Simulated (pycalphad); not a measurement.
CALPHAD calculation (pycalphad, COST 507 light-alloy database (1999)), 1 atm. The data set is of 1999 and partly superseded.

Molar enthalpy of Zn-2.72Sn (at.%) in equilibrium (SER reference):

```json
[
 {"T (K)": "850", "H (kJ/mol)": "23.53", "phases": "LIQUID"},
 {"T (K)": "810", "H (kJ/mol)": "22.29", "phases": "LIQUID"},
 {"T (K)": "770", "H (kJ/mol)": "21.04", "phases": "LIQUID"},
 {"T (K)": "730", "H (kJ/mol)": "19.80", "phases": "LIQUID"},
 {"T (K)": "710", "H (kJ/mol)": "19.18", "phases": "LIQUID"},
 {"T (K)": "690", "H (kJ/mol)": "18.56", "phases": "LIQUID"},
 {"T (K)": "650", "H (kJ/mol)": "11.22", "phases": "HCP_ZN + LIQUID"},
 {"T (K)": "610", "H (kJ/mol)": "9.02", "phases": "HCP_ZN + LIQUID"},
 {"T (K)": "570", "H (kJ/mol)": "7.72", "phases": "HCP_ZN + LIQUID"},
 {"T (K)": "530", "H (kJ/mol)": "6.51", "phases": "HCP_ZN + LIQUID"},
 {"T (K)": "490", "H (kJ/mol)": "5.35", "phases": "HCP_ZN + LIQUID"},
 {"T (K)": "470", "H (kJ/mol)": "4.52", "phases": "HCP_ZN + BCT_A5"},
 {"T (K)": "450", "H (kJ/mol)": "3.98", "phases": "HCP_ZN + BCT_A5"},
 {"T (K)": "410", "H (kJ/mol)": "2.91", "phases": "HCP_ZN + BCT_A5"},
 {"T (K)": "370", "H (kJ/mol)": "1.85", "phases": "HCP_ZN + BCT_A5"},
 {"T (K)": "330", "H (kJ/mol)": "0.82", "phases": "HCP_ZN + BCT_A5"}
]
```

Cooling from 690 K to 470 K, across the freezing range, releases 14.0 kJ/mol, or 210 J/g. The slope is 31 J/(mol K) in the liquid and 27 J/(mol K) just below the solidus, where it includes any heat of precipitation. Liquidus 680 K, solidus 472 K. Changes were sought between steps of 20 K, so a narrower field can be missed.

HCP_ZN is hcp (Zn); BCT_A5 is bct (Sn).
